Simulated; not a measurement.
Planning a run of the program on CdTe (F-43m). The input:

```yaml
crystal:
  lattice:
    - [0.0, 3.24, 3.24]
    - [3.24, 0.0, 3.24]
    - [3.24, 3.24, 0.0]
  atoms:
    - { symbol: Cd, position: [0.0, 0.0, 0.0] }
    - { symbol: Te, position: [0.25, 0.25, 0.25] }
kpoints:
  mp_grid: { grid: [8, 8, 8] }
hamiltonian:
  xc: pbe
scf:
  occupations: { method: fixed }
gw:
  n_empty_bands: 46
  ecut_chi: 110
  qp_bands: [v1, c1]
  qp_kpoints: []
  bse:
    transition_bands: [v3, c2]
    qp_source: scissors
    spin: singlet
    broadening: 0.05
    e_max: 4
    de: 0.05
    n_excitons: 8
    scissors: 0.589
```

```sh
dft run input.yaml --threads 3 --pin off --max-ram 92160MiB --backend cuda --events-out ev --progress --plain --runs-dir out --devices 1 --max-vram 13GiB  # rebuilt from the run's record
```

Question: Estimate wall time and host memory on 1 × NVIDIA H100 80GB HBM3 (shared by 6 runs) with 3 threads of AMD EPYC 7R13 (Zen 3), shared host.

It took 29 s; on shared hardware allow 15 s to 58 s. Peak host memory was 1.7 GiB. The sizes that set the cost: 1363 plane waves a state, 29 irreducible k points, 64 bands summed, 169 plane waves in the screening, 3138 rows in the electron-hole matrix and 6 SCF cycles.

The kernel grows as the square of the matrix size, and full diagonalisation as its cube.

[Paths, hosts, dates, memory and timing lines, banners, echoed tables and standing remarks are left out of the program output.]

[Logs are printed without paths, hosts, clocks, repeated set-up lines and the standing remarks that a program may print on its own settings, such as how far it seeks lower states.]

[Runs of the session that timed out or met a known fault of the program may be left out.]

[Cells called generated may have been cut or substituted from an entry of the Crystallography Open Database or the Materials Project.]

[Hosts, paths, dates, database ids (printed as entryN), source tags and the programs' standing remarks are cut or masked in the printed files.]
